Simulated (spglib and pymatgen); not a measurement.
Simulated powder pattern, Cu Kα1, λ = 1.54056 Å (kinematic, ideal powder, no thermal factors, no anomalous dispersion; the 14 strongest lines at most, above 1 %, up to 2θ = 90°):

```tsv
2θ (°)	I/Imax (%)
14.73	3.3
28.41	3.1
29.70	100
34.43	37
49.49	45
58.79	44
61.68	11
69.27	1.0
72.59	6.9
80.34	18
82.88	16
```

Question: To which candidate does the pattern belong?
A) Nd2Pd2O5, P4₂/m (No. 84), a = b = 6.5945 Å, c = 5.5773 Å, α = β = γ = 90.00°
B) CaIrO3, Pnma (No. 62), a = 5.6450 Å, b = 7.6463 Å, c = 5.2983 Å, α = β = γ = 90.00°
C) Nd2Ir2O7, Fd-3m, origin choice 1 (No. 227), a = b = c = 10.4101 Å, α = β = γ = 90.00°
D) NdCrO3, Pnma (No. 62), a = 5.5342 Å, b = 7.7147 Å, c = 5.4210 Å, α = β = γ = 90.00°

Answer: C, Nd2Ir2O7, Fd-3m, origin choice 1 (No. 227), a = b = c = 10.4101 Å, α = β = γ = 90.00°

Other candidates: Nd2Pd2O5, DFT-relaxed, Materials Project mp-1209848; NdCrO3, DFT-relaxed, Materials Project mp-19269; CaIrO3, DFT-relaxed, Materials Project mp-555735.

Coordinates from mp-1190299 of the Materials Project (computed, not measured). Analysis: spglib and pymatgen, 0.01 Å.
